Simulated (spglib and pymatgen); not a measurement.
## EuInPd in Pnma

Space group Pnma (No. 62); a = 7.4434 Å, b = 4.5157 Å, c = 8.5020 Å, α = 90.00°, β = 90.00°, γ = 90.00°

| atom | site | symmetry | x | y | z |
|---|---|---|---|---|---|
| Eu | 4c | .m. | 0.0353 | 0.2500 | 0.8210 |
| In | 4c | .m. | 0.1437 | 0.2500 | 0.4372 |
| Pd | 4c | .m. | 0.2695 | 0.2500 | 0.1243 |

All Pd atoms are moved by 0.15 Å along [110], the rest is kept.

Problem. What space group results, and how do the sites split?

Solution. Monoclinic, point group m (order 2, from 8), Pearson symbol mP12. Sites in one of the equivalent settings:

Space group Pc (No. 7); a = 4.516 Å, b = 8.502 Å, c = 7.443 Å, α = β = γ = 90.00°

```tsv
atom	site	symmetry	x	y	z
Eu	2a	1	0.7500	0.4290	0.4647
Eu	2a	1	0.2500	0.0710	0.5353
In	2a	1	0.7500	0.1872	0.8563
In	2a	1	0.2500	0.3128	0.1437
Pd	2a	1	0.2328	0.6257	0.2523
Pd	2a	1	0.7328	0.1257	0.2132
```

Coordinates from mp-22322 of the Materials Project (computed, not measured). By spglib and pymatgen, symprec 0.01 Å.
